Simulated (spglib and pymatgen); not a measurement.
Space group Pnma (No. 62); a = 7.3133 Å, b = 4.0189 Å, c = 16.5112 Å, α = β = γ = 90.00°

| atom | site | symmetry | x | y | z |
|---|---|---|---|---|---|
| Pr | 4c | .m. | 0.0469 | 0.2500 | 0.2833 |
| Pr | 4c | .m. | 0.1686 | 0.2500 | 0.0604 |
| Zn | 4c | .m. | 0.0020 | 0.7500 | 0.4401 |
| Zn | 4c | .m. | 0.1269 | 0.2500 | 0.8503 |
| Rh | 4c | .m. | 0.2403 | 0.2500 | 0.4343 |
| Rh | 4c | .m. | 0.2481 | 0.2500 | 0.6854 |

Question: List all atoms of the conventional cell.

Answer: 24 atoms, in fractional coordinates:

| atom | x | y | z |
|---|---|---|---|
| Pr | 0.0469 | 0.2500 | 0.2833 |
| Pr | 0.4531 | 0.7500 | 0.7833 |
| Pr | 0.5469 | 0.2500 | 0.2167 |
| Pr | 0.9531 | 0.7500 | 0.7167 |
| Pr | 0.1686 | 0.2500 | 0.0604 |
| Pr | 0.3314 | 0.7500 | 0.5604 |
| Pr | 0.6686 | 0.2500 | 0.4396 |
| Pr | 0.8314 | 0.7500 | 0.9396 |
| Zn | 0.0020 | 0.7500 | 0.4401 |
| Zn | 0.4980 | 0.2500 | 0.9401 |
| Zn | 0.5020 | 0.7500 | 0.0599 |
| Zn | 0.9980 | 0.2500 | 0.5599 |
| Zn | 0.1269 | 0.2500 | 0.8503 |
| Zn | 0.3731 | 0.7500 | 0.3503 |
| Zn | 0.6269 | 0.2500 | 0.6497 |
| Zn | 0.8731 | 0.7500 | 0.1497 |
| Rh | 0.2403 | 0.2500 | 0.4343 |
| Rh | 0.2597 | 0.7500 | 0.9343 |
| Rh | 0.7403 | 0.2500 | 0.0657 |
| Rh | 0.7597 | 0.7500 | 0.5657 |
| Rh | 0.2481 | 0.2500 | 0.6854 |
| Rh | 0.2519 | 0.7500 | 0.1854 |
| Rh | 0.7481 | 0.2500 | 0.8146 |
| Rh | 0.7519 | 0.7500 | 0.3146 |

The structure is the DFT-relaxed one (GGA, GGA+U or r2SCAN) of Materials Project entry mp-607715. By spglib and pymatgen, symprec 0.01 Å.
